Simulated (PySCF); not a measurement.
Gas-phase reaction: 3 CH2CHF + 3 C2H6 → 3 C2H5F + 2 C3H6 (cyclic)

Method: PySCF energies (xtb for GFN2) plus ideal-gas RRHO corrections (1 bar). † marks an energy on the PBE0/def2-TZVP geometry and frequencies; other levels use their own. All species are closed-shell singlets.

LDA/def2-TZVP† gives ΔH°(298 K) = -92 kJ.

What do GFN2-xTB, ωB97X-V/def2-TZVP†, HF/def2-TZVP† give?

GFN2-xTB: -152 kJ; ωB97X-V/def2-TZVP†: -67 kJ; HF/def2-TZVP†: -6 kJ. For scale, ΔH°(298 K) is -92 kJ at this level, -40 kJ at ωB97M-V/def2-TZVP†, and runs from -152 to 40 kJ over the 20 levels computed.
